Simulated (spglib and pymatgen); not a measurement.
La$_{2}$Ge$_{5}$Rh$_{3}$ in Ibam

Space group Ibam (No. 72); a = 10.1691 Å, b = 12.1650 Å, c = 6.0967 Å, α = 90.00°, β = 90.00°, γ = 90.00°

```
atom  site  symmetry       x       y       z
----  ----  --------  ------  ------  ------
La      8j       ..m  0.2317  0.1321  0.0000
Ge      4a       222  0.0000  0.0000  0.2500
Ge      8g       .2.  0.0000  0.2743  0.2500
Ge      8j       ..m  0.1554  0.3986  0.0000
Rh      8j       ..m  0.1084  0.1400  0.5000
Rh      4b       222  0.0000  0.5000  0.2500
```

Do the factor-group analysis of the Γ-point phonons.

Point group mmm, 20 atoms in the primitive cell, 60 modes. Γ = 7Ag + 10B1g + 6B2g + 7B3g + 4Au + 7B1u + 9B2u + 10B3u. Acoustic: B1u + B2u + B3u. IR active: 6B1u + 8B2u + 9B3u. Raman active: 7Ag + 10B1g + 6B2g + 7B3g. Silent: 4Au. (Labels as in phonopy's character tables, standard setting.)

Coordinates from mp-18055 of the Materials Project (computed, not measured). Analysis: spglib and pymatgen, 0.01 Å.
